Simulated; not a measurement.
Consider Cr (Chromium), space group Im-3m.

```
Cr
1.0
    -2.88390    2.88390    2.88390
     0.00000    0.00000    2.88390
     0.00000    2.88390    0.00000
Cr
2
Direct
  0.00000 0.00000 0.00000
  0.50000 0.00000 0.00000
```

Computed with an electronic-structure code: PBE; plane-wave spin-polarised DFT, collinear, PAW, exchange couplings from one run's states; PAW set soft_1. Run with cutoff 420 eV, 8×16×16 k-mesh, Fermi-Dirac occupations, smearing width 0.05 eV, search for lower states off, 8×16×16 mesh for the sums, bands up to c28, PAW set soft 1, starting moments 1.1 -1.1 μB. Functional: PBE. Couplings at constrained moments. The cell is a database entry; whether it is the phase that this substance takes at low temperature was not checked, so the results belong to this structure alone. The program's own search for lower states was off in the run that this rests on.

**Question.** Predict the J_ij.

The strongest coupling is negative, which favours opposed moments, and the two atoms that it joins are opposed in this run. The largest J_ij, -32.4 meV, joins Cr and Cr at 2.50 Å; values above a tenth of it reach out to 4.08 Å.

J_ij by shell of neighbours. Convention: E = -sum over ordered pairs i != j of J_ij e_i.e_j, unit vectors, each pair twice; J > 0 favours parallel moments.

```tsv
from	to	distance (Å)	count	J_ij (meV)
Cr1	Cr	2.50	8	-32.4
Cr1	Cr	2.88	6	-8.27
Cr1	Cr	4.08	12	-5.64
Cr1	Cr	4.78	24	-2.86
Cr1	Cr	5.00	8	-1.22
Cr1	Cr	5.77	6	-0.705
Cr1	Cr	6.29	24	-0.426
Cr1	Cr	6.45	24	-0.659
Cr1	Cr	7.06	24	0.0209
Cr1	Cr	7.49	8	-0.510
Cr1	Cr	7.49	24	-0.192
Cr1	Cr	8.16	12	-0.211
```

Measured cost of this study's runs, whether or not they are used above (PBE, spin-polarised, Cr, cutoff 420 eV), all on 4 threads of Arm Neoverse V1, shared host:

| run | atoms | k-mesh | wall time |
| --- | --- | --- | --- |
| SCF | 1 | 16×16×16 | 1.4 s |
| SCF | 2 | 16×16×8 | 5.3 s |
| SCF | 2 | 8×16×16 | 1.4 s |
| SCF, exchange couplings and bands, from a saved state | 2 | 8×16×16 | 1.8 min |
| SCF (altered settings) | 1 | 16×16×16 | 0.53 s |

Each time is that of one step. Some steps read the files of earlier runs, which need not all be listed here.

[Logs and program files are shortened in this print: banners, set-up blocks, solver, clock and traceback lines can be left out without a mark of their own.]

[Logs are printed without paths, hosts, clocks, repeated set-up lines and the standing remarks that a program may print on its own settings, such as how far it seeks lower states.]

[Hosts, paths, dates, database ids (printed as entryN), source tags and the programs' standing remarks are cut or masked in the printed files.]

[Where a cell is said to come from a database of computed structures, the database is the Materials Project.]
